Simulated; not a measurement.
A geometry optimisation was started from the structure below. Al(Me)2(NH3), multiplicity 2.

```xyz
13

Al     0.6461     0.1263     0.8392
C      1.3828     1.0030    -0.8397
H      2.2885     0.5156    -1.2507
H      1.6688     2.0589    -0.6877
H      0.6368     1.0531    -1.6761
C     -1.3110     0.5524     1.3789
H     -1.9198    -0.3582     1.4899
H     -1.7862     1.1317     0.5684
H     -1.3347     1.1680     2.2749
N      0.0036    -1.6487    -0.3262
H     -0.6457    -1.2302    -1.0246
H     -0.4205    -2.3639     0.1792
H      0.7912    -2.0079    -0.9255
```
Charge 0, spin multiplicity 2.

Describe the outcome of relaxing it with PBE0/def2-TZVP, unrestricted.

After 16 energy evaluations the energy has fallen by 6.76 kcal/mol and the intended bonds are there, in a shape that is pyramidal, angles summing to 315°. The end point (Cs): minimum.

Final distances Al1–C2 1.987 Å, Al1–C6 1.987 Å, Al1–N10 2.094 Å; angles at Al1 99, 99, 117°.

No other multiplicity that converged ends lower. At the end point <S²> = 0.75. Bonds are judged by distance (1.2 times the sum of covalent radii, 1.32 for bridging hydrogen, 1.5 where pieces are held stiffly; atoms across a flat four-ring of two O, N, S or halogen bridges, and doubly bridged s-block atoms, are not joined).
